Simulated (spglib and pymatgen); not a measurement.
Simulated powder pattern, Fe Kα, λ = 1.93735 Å (kinematic, ideal powder, no thermal factors, no anomalous dispersion; the 14 strongest lines at most, above 1 %, up to 2θ = 90°):

```
2θ (°)  I/Imax (%)
------  ----------
14.12           84
23.12          100
30.76           23
36.22           12
39.21           18
40.24           12
41.30           18
42.40           32
44.26           12
44.84           12
47.25           19
48.40           24
53.12           13
57.78           15
```

Problem. Pick the candidate that matches the pattern.
A) CaMg, Pm-3m (No. 221), a = b = c = 3.9661 Å, α = β = γ = 90.00°
B) Ca5Ir, Pnma (No. 62), a = 7.6603 Å, b = 15.7629 Å, c = 6.7858 Å, α = β = γ = 90.00°
C) Ga9Ir2, P2₁/c (No. 14), a = 6.4198 Å, b = 6.4078 Å, c = 8.8019 Å, α = γ = 90.00°, β = 93.09°
D) Sn7Ir3, Im-3m (No. 229), a = b = c = 9.4369 Å, α = β = γ = 90.00°

Solution. B, Ca5Ir, Pnma (No. 62), a = 7.6603 Å, b = 15.7629 Å, c = 6.7858 Å, α = β = γ = 90.00°

Other candidates: Sn7Ir3, DFT-relaxed, Materials Project mp-22040; Ga9Ir2, DFT-relaxed, Materials Project mp-1191262; CaMg, DFT-relaxed, Materials Project mp-1039148.

The structure is the DFT-relaxed one (GGA, GGA+U or r2SCAN) of Materials Project entry mp-570356. (spglib and pymatgen; tolerance 0.01 Å.)
